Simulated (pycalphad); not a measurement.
# Effect of Ta content in Al-Ta

Source of the numbers: pycalphad with the COST 507 light-alloy database (1999); pressure 1 atm. These are 1990s assessments: newer ones move some temperatures and phases. Phase fractions are per mole of atoms.

One of these alloys has its liquidus at 1850 K, its solidus at 934 K, and holds AL3M_D022 0.57, FCC_A1 0.43 at 690 K. Which?
A) Al-14.19Ta (at.%)
B) Al-7.09Ta (at.%)
C) Al-42.57Ta (at.%)
D) Al-10.64Ta (at.%)

A, Al-14.19Ta (at.%). The others: Al-7.09Ta (at.%), liquidus 1750, solidus 934; Al-10.64Ta (at.%), liquidus 1810, solidus 934; Al-42.57Ta (at.%), liquidus 1830, solidus 1820

Database names, with the compositions (at.%) that they take in these runs: AL3M_D022: Al 75 Ta 25. FCC_A1 is fcc.
